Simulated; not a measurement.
Unnamed-code run on TiO2 (Cmm2, 6 atoms in the cell): self-consistent single point.

Level of theory: PBE (plane waves, PAW; the unnamed code).

```
TiO2
1.0
    4.57623     0.00000     0.00000
    0.00000     4.57623     0.00000
    0.00000     0.00000     2.95112
Ti O
2 4
Direct
  0.00000   0.00000   0.01694
  0.50000   0.50000   0.50000
  0.30500   0.30500   0.00000
  0.80500   0.19500   0.50000
  0.19500   0.80500   0.50000
  0.69500   0.69500   0.00000
```

Reference input (self-consistent single point, DFT, PBE, plane waves, default PAW files): basis.ecutwfc = 30.9 Ry; kpoints.mp_grid.grid = 6 6 8; hamiltonian.xc = pbe; hamiltonian.pseudopotentials = {kind: paw} (the program's default PAW files); scf.occupations.method = fermi_dirac; scf.occupations.width = 0.0037 Ry. This run's input differs from it in these lines:

Input for the unnamed code:
```diff
@@ -15,3 +15,3 @@
 kpoints:
-  mp_grid: { grid: [6, 6, 8] }
+  mp_grid: { grid: [6, 6, 9], shift: [0.5, 0.5, 0.5] }
 hamiltonian:
```

Log, with long lists cut:

```
SCF iter   1: F=—  HF=-7277.253678 eV  |F-HF|=—  |Δ(HF+E_count)|=         —  Δρ=2.17e-3  dr2=1.78e-3  ethr=1.77e-3  ⟨swp⟩=5.1  Hψ=7207  notcnv=0
all-band conjugate gradients solve this SCF's bands
preconditioner: auto → Resta (q_TF=auto, 2.616 Å⁻¹)
SCF iter   2: F=—  HF=-7277.254388 eV  |F-HF|=—  |Δ(HF+E_count)|=   7.10e-4  Δρ=1.29e-3  dr2=5.25e-4  ethr=3.70e-6  ⟨swp⟩=2.5  Hψ=3568  notcnv=0
SCF iter   3: F=—  HF=-7277.254647 eV  |F-HF|=—  |Δ(HF+E_count)|=   2.59e-4  Δρ=6.39e-4  dr2=1.56e-4  ethr=1.09e-6  ⟨swp⟩=2.1  Hψ=2593  notcnv=0
SCF iter   4: F=—  HF=-7277.254794 eV  |F-HF|=—  |Δ(HF+E_count)|=   1.47e-4  Δρ=1.13e-4  dr2=7.50e-6  ethr=3.24e-7  ⟨swp⟩=2.1  Hψ=2572  notcnv=0
SCF iter   5: F=—  HF=-7277.254699 eV  |F-HF|=—  |Δ(HF+E_count)|=   9.52e-5  Δρ=4.46e-5  dr2=1.40e-6  ethr=1.56e-8  ⟨swp⟩=2.1  Hψ=2655  notcnv=0
SCF iter   6: F=—  HF=-7277.254699 eV  |F-HF|=—  |Δ(HF+E_count)|=   1.22e-7  Δρ=2.33e-5  dr2=3.32e-7  ethr=2.92e-9  ⟨swp⟩=2.0  Hψ=2853  notcnv=0
SCF iter   7: F=-7277.254699 eV  HF=-7277.254699 eV  |F-HF|=1.51e-8  |Δ(HF+E_count)|=   6.65e-8  Δρ=1.21e-5  dr2=8.65e-8  ethr=2.08e-10  ⟨swp⟩=7.1  Hψ=7214  notcnv=0
SCF 1 converged in 7 iterations: F = -7277.254699 eV  dr2 = 8.65e-8
Free energy (F): -7277.254699 eV
Internal energy: -7277.254699 eV  (E = F + TS)
E sigma→0 (E₀):  -7277.254699 eV
Fermi energy:    10.227304 eV
--- Forces (eV/Å), atoms counted from 1 ---
  atom   1  Ti    -0.00000000     0.00000000    -0.07496823
  atom   2  Ti    -0.00000000     0.00000000     0.01633293
  atom   3  O     -0.10276230    -0.10276230    -0.00907370
  atom   4  O     -0.12800624     0.12800624     0.03839913
  atom   5  O      0.12800624    -0.12800624     0.03839913
  atom   6  O      0.10276230     0.10276230    -0.00907370
--- Stress (GPa, compression-positive) ---
        8.015640      -0.180618      -0.000000
       -0.180618       8.015640      -0.000000
       -0.000000       0.000000       7.530659
  P = ⅓ Tr σ = 7.8540 GPa (78.540 kbar)
  The stress holds the Pulay correction. Without it, at fixed plane waves, as pw.x and ABINIT print it: P = 7.1239 GPa
```

The run converged in 7 iterations. Against the reference run the free energy hardly moves (within 1 meV/atom), the pressure stays at 7.85 GPa, the largest force stays at 0.185 eV/Å and the gap on the mesh goes from 1.952 to 2.078 eV.

The starting cell has typed, rounded lattice constants, without a prior relaxation at this level. Its lattice was rescaled by up to half a per cent. One atom was moved a little off its site on purpose. The unnamed code's pressure includes its estimate of the finite-basis (Pulay) stress. Without the estimate this run gives 7.12 GPa. Another mesh or the band path of this cell gives a smaller gap, so this value is not converged in the mesh.
